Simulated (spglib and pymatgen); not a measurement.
Simulated powder pattern, Co Kα, λ = 1.79026 Å (kinematic, ideal powder, no thermal factors, no anomalous dispersion; the 14 strongest lines at most, above 1 %, up to 2θ = 90°):

| 2θ (°) | I/Imax (%) |
|---|---|
| 21.47 | 31 |
| 29.50 | 13 |
| 35.16 | 51 |
| 35.47 | 100 |
| 41.43 | 23 |
| 50.80 | 28 |
| 55.33 | 15 |
| 55.66 | 14 |
| 63.49 | 19 |
| 63.69 | 20 |
| 67.46 | 11 |
| 67.76 | 12 |
| 75.07 | 18 |
| 78.60 | 12 |

Q: Which structure gives this pattern?
A) Ba3ZrRu2O9, P6₃/mmc (No. 194), a = b = 5.8803 Å, c = 14.4865 Å, α = β = 90.00°, γ = 120.00°
B) Ba3NdIr2O9, C2/c (No. 15), a = 6.0041 Å, b = 10.3685 Å, c = 15.0515 Å, α = γ = 90.00°, β = 91.60°
C) Ba4Nd(IrO4)3, C2/m (No. 12), a = 10.4042 Å, b = 5.9994 Å, c = 10.7897 Å, α = γ = 90.00°, β = 111.83°
D) Ba3ZrIr2O9, P6₃/mmc (No. 194), a = b = 5.8770 Å, c = 14.5825 Å, α = β = 90.00°, γ = 120.00°

A: D, Ba3ZrIr2O9, P6₃/mmc (No. 194), a = b = 5.8770 Å, c = 14.5825 Å, α = β = 90.00°, γ = 120.00°

Other candidates: Ba3ZrRu2O9, DFT-relaxed, Materials Project mp-561170; Ba4Nd(IrO4)3, DFT-relaxed, Materials Project mp-1214660; Ba3NdIr2O9, DFT-relaxed, Materials Project mp-1214535.

Structure: Materials Project mp-1214509, relaxed with DFT. (spglib and pymatgen; tolerance 0.01 Å.)
